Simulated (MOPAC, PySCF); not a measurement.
C$_{8}$H$_{7}$AlS, SMILES `C1=[CH][AlH][C](c2cccs2)=C1` (Al–C–C–S torsion 180°), neutral singlet in the gas phase. 

Cartesian coordinates (Å):
```xyz
17

C     -2.8738    -0.7000     0.5411
C     -3.3762     0.3445    -0.1623
Al    -1.7764     1.2454    -0.7951
C     -0.5480    -0.0426     0.0655
C      0.8889    -0.1203     0.0994
C      1.7902     0.7485    -0.4921
C      3.1468     0.3989    -0.2747
C      3.2777    -0.7371     0.4825
S      1.7542    -1.3852     0.9342
C     -1.4096    -0.9083     0.6640
H     -3.5180    -1.4323     1.0470
H     -4.4573     0.4779    -0.2387
H     -1.4893     2.5340    -1.6755
H      1.4656     1.6169    -1.0686
H      3.9962     0.9629    -0.6618
H      4.1966    -1.2289     0.7996
H     -1.0675    -1.7743     1.2479
```
Charge 0, multiplicity 1.

All levels are single points at this geometry (PBE0-D3(BJ)/def2-SVP); Pople sets use spherical d functions. Orbital energies aren't observables, and empty levels follow the basis.

PBE-D3(BJ)/def2-TZVP in PySCF gives dipole (D) = 0.46.

Q: Estimate the dipole (D) from each of these levels: ωB97X-D3(BJ)/def2-TZVP in PySCF; B3LYP/6-311+G** in PySCF; B3LYP/6-31G* in PySCF; M06-2X/6-31G* in PySCF; PM3 in MOPAC.

A: 
| level | dipole (D) |
|---|---|
| ωB97X-D3(BJ)/def2-TZVP in PySCF | 0.38 |
| B3LYP/6-311+G** in PySCF | 0.45 |
| B3LYP/6-31G* in PySCF | 0.42 |
| M06-2X/6-31G* in PySCF | 0.43 |
| PM3 in MOPAC | 0.64 |
